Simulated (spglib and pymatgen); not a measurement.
Space group Fm-3m (No. 225); a = b = c = 10.4536 Å, α = β = γ = 90.00°

```csv
atom,site,symmetry,x,y,z
Rb,8c,-43m,0.2500,0.2500,0.2500
Li,4b,m-3m,0.5000,0.5000,0.5000
Tl,4a,m-3m,0.0000,0.0000,0.0000
Cl,24e,4m.m,0.0000,0.0000,0.2509
```

Problem. Describe the stacking of atomic layers parallel to (211) and the surface mesh of an ideal cut.

Solution. Surface mesh 7.392 Å × 18.106 Å, angle 90.0°, area 133.84 Å². The stacking repeats (up to a lateral shift) every 2.134 Å. Layers (atoms within 0.1 Å grouped), per mesh:

| layer | height (Å) | atoms | formal charge | gap to next (Å) |
|---|---|---|---|---|
| 1 | 0.00 | Cl4 | -4 | 1.07 |
| 2 | 1.07 | Cl2 Li Rb2 Tl | +4 | 1.07 |

With formal charges Rb +1, Li +1, Tl +3, Cl -1: every repeat unit of whole layers carries a dipole, Tasker type III (polar); the ideal cut needs charge compensation.

Coordinates from mp-989579 of the Materials Project (computed, not measured). (spglib and pymatgen; tolerance 0.01 Å.)
